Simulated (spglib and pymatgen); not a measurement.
Space group P2/c (No. 13); a = 5.106 Å, b = 5.907 Å, c = 10.984 Å, α = γ = 90.00°, β = 113.04°

| atom | site | symmetry | x | y | z |
|---|---|---|---|---|---|
| Li | 2f | 2 | 0.5000 | 0.2419 | 0.2500 |
| Dy | 2e | 2 | 0.0000 | 0.6852 | 0.2500 |
| W | 4g | 1 | 0.2353 | 0.1748 | 0.4858 |
| O | 4g | 1 | 0.2035 | 0.6256 | 0.1056 |
| O | 4g | 1 | 0.2694 | 0.3682 | 0.3628 |
| O | 4g | 1 | 0.1460 | 0.0779 | 0.1137 |
| O | 4g | 1 | 0.6442 | 0.1130 | 0.5961 |

Question: Which lines does a powder of this crystal give with Cu Kα radiation (λ = 1.54184 Å)?

Answer: Simulated powder pattern, Cu Kα, λ = 1.54184 Å (kinematic, ideal powder, no thermal factors, no anomalous dispersion; the 30 strongest lines at most, above 1 %, up to 2θ = 90°):

```csv
2θ (°),d (Å),I/Imax (%),hkl
15.00,5.907,12,(010)
17.39,5.100,17,(011)
17.55,5.054,31,(002)
18.89,4.699,22,(100)
20.15,4.407,18,(-1 0 2)
23.07,3.856,26,(-1 1 1)
23.16,3.840,41,(012)
28.25,3.159,100,(111)
29.99,2.980,83,(-1 1 3)
30.26,2.953,18,(020)
30.55,2.927,16,(013)
35.13,2.554,33,(-1 2 1)
35.26,2.545,25,(-2 0 2)
35.53,2.527,19,(004)
40.19,2.244,13,(-1 2 3)
47.14,1.928,14,(-2 2 2)
47.35,1.920,12,(024)
48.72,1.869,18,(202)
49.70,1.835,25,(032)
49.73,1.833,16,(123)
51.91,1.762,18,(-1 2 5)
53.07,1.726,12,(-2 0 6)
58.09,1.588,16,(-3 1 1)
58.45,1.579,11,(115)
61.03,1.518,11,(-3 1 5)
61.37,1.511,10,(-1 1 7)
61.44,1.509,12,(230)
63.20,1.471,12,(-3 2 3)
63.35,1.468,13,(-2 3 4)
65.86,1.418,11,(-1 4 1)
```

Structure: Materials Project mp-1192153, relaxed with DFT. (spglib and pymatgen; tolerance 0.01 Å.)
